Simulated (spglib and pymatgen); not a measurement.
Simulated powder pattern, Co Kα, λ = 1.79026 Å (kinematic, ideal powder, no thermal factors, no anomalous dispersion; the 14 strongest lines at most, above 1 %, up to 2θ = 90°):

| 2θ (°) | I/Imax (%) |
|---|---|
| 26.46 | 26 |
| 26.60 | 16 |
| 29.68 | 22 |
| 37.37 | 43 |
| 37.87 | 100 |
| 37.88 | 100 |
| 38.17 | 50 |
| 54.49 | 46 |
| 54.79 | 29 |
| 62.73 | 21 |
| 67.74 | 21 |
| 68.20 | 18 |
| 68.79 | 21 |
| 68.80 | 21 |

Pick the candidate that matches the pattern.
A. SrPr2Mn3O9, C2/c (No. 15), a = 9.6229 Å, b = 5.6018 Å, c = 13.4459 Å, α = γ = 90.00°, β = 90.36°
B. Pr2NiPtO6, P2₁/c (No. 14), a = 5.5160 Å, b = 5.8050 Å, c = 9.6198 Å, α = γ = 90.00°, β = 124.92°
C. Sm2MnNiO6, P2₁/c (No. 14), a = 5.3705 Å, b = 5.6332 Å, c = 9.3505 Å, α = γ = 90.00°, β = 124.81°
D. Pr2MnNiO6, P2₁/c (No. 14), a = 5.4752 Å, b = 5.5882 Å, c = 9.5139 Å, α = γ = 90.00°, β = 125.12°

D, Pr2MnNiO6, P2₁/c (No. 14), a = 5.4752 Å, b = 5.5882 Å, c = 9.5139 Å, α = γ = 90.00°, β = 125.12°

Other candidates: Sm2MnNiO6, DFT-relaxed, Materials Project mp-555010; SrPr2Mn3O9, DFT-relaxed, Materials Project mp-1218264; Pr2NiPtO6, DFT-relaxed, Materials Project mp-1209764.

Coordinates from mp-1209751 of the Materials Project (computed, not measured). By spglib and pymatgen, symprec 0.01 Å.
